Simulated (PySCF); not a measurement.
Gas-phase reaction: GaH₂Cl + Cl₂ = GaHCl₂ + HCl

Computed with PySCF and rigid-rotor harmonic-oscillator thermochemistry at 1 bar. † marks an energy on the PBE0/def2-TZVP geometry and frequencies; other levels use their own. MP2 freezes the core. 6-31G* has spherical d functions here. All species are closed-shell singlets. B3LYP is the form with VWN-RPA correlation. Ga: all electrons, no relativistic terms. GaH₂Cl, GaHCl₂: computed as isolated molecules; such fragments, hydroxides, amides, oligomers or adducts are transient or little studied in the gas. MP2 isn't extrapolated to the basis-set limit; its ΔH°(298 K) is -329.6 kJ in def2-SVP and -309.9 kJ in def2-TZVPP. The harmonic model lacks anharmonicity and excited electronic states, which grow with temperature; levels with a mode under 35 cm⁻¹ are left out.

ΔH° and ΔS° at 298 K: B3LYP/6-31G* -278 kJ, -1 J/K; HF/def2-TZVP† -307 kJ, 0 J/K; MP2/def2-TZVPP† -310 kJ, 0 J/K; r2SCAN/def2-TZVP† -290 kJ, 0 J/K; ωB97X-V/def2-TZVP† -286 kJ, 0 J/K.

Q: With the heat capacities included, give log10 K (1 bar) at 800, 1000, 1200, 1400, 1600 K from B3LYP/6-31G*, HF/def2-TZVP†, MP2/def2-TZVPP†, r2SCAN/def2-TZVP†, ωB97X-V/def2-TZVP†.

A: 
```json
[
 {"T (K)": "800", "B3LYP/6-31G*": "18.2", "HF/def2-TZVP†": "20.1", "MP2/def2-TZVPP†": "20.3", "r2SCAN/def2-TZVP†": "19.0", "ωB97X-V/def2-TZVP†": "18.8"},
 {"T (K)": "1000", "B3LYP/6-31G*": "14.6", "HF/def2-TZVP†": "16.1", "MP2/def2-TZVPP†": "16.3", "r2SCAN/def2-TZVP†": "15.2", "ωB97X-V/def2-TZVP†": "15.0"},
 {"T (K)": "1200", "B3LYP/6-31G*": "12.2", "HF/def2-TZVP†": "13.5", "MP2/def2-TZVPP†": "13.6", "r2SCAN/def2-TZVP†": "12.7", "ωB97X-V/def2-TZVP†": "12.5"},
 {"T (K)": "1400", "B3LYP/6-31G*": "10.4", "HF/def2-TZVP†": "11.6", "MP2/def2-TZVPP†": "11.6", "r2SCAN/def2-TZVP†": "10.9", "ωB97X-V/def2-TZVP†": "10.8"},
 {"T (K)": "1600", "B3LYP/6-31G*": "9.1", "HF/def2-TZVP†": "10.1", "MP2/def2-TZVPP†": "10.2", "r2SCAN/def2-TZVP†": "9.6", "ωB97X-V/def2-TZVP†": "9.4"}
]
```
